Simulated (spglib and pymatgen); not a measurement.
A powder of LiGd(SO4)2 is tetragonal.

Simulated powder pattern, Cu Kα1, λ = 1.54056 Å (kinematic, ideal powder, no thermal factors, no anomalous dispersion; the 18 strongest lines at most, above 1 %, up to 2θ = 90°):

| 2θ (°) | I/Imax (%) |
|---|---|
| 16.37 | 100 |
| 18.84 | 86 |
| 22.15 | 47 |
| 29.90 | 18 |
| 30.08 | 66 |
| 33.09 | 20 |
| 34.28 | 22 |
| 37.13 | 20 |
| 38.21 | 11 |
| 38.35 | 37 |
| 45.20 | 25 |
| 45.32 | 19 |
| 47.14 | 14 |
| 48.38 | 27 |
| 51.53 | 18 |
| 53.20 | 15 |
| 57.15 | 12 |
| 67.74 | 12 |

Problem. What lattice and cell parameters give these lines?

Solution. Centring P, a = 7.651 Å, b = 7.651 Å, c = 5.971 Å, α = 90.00°, β = 90.00°, γ = 90.00°. Lines: 16.37° (110), 18.84° (101), 22.15° (111), 29.90° (002), 30.08° (211), 33.09° (220), 34.28° (112), 37.13° (310), 38.21° (202), 38.35° (301), 45.20° (222), 45.32° (321), 47.14° (103), 48.38° (312), 51.53° (411), 53.20° (213), 57.15° (402), 67.74° (521). The structure behind the pattern has space group P-4n2 (No. 118); the lines alone need not fix it.

The structure is the DFT-relaxed one (GGA, GGA+U or r2SCAN) of Materials Project entry mp-1211108. By spglib and pymatgen, symprec 0.01 Å.
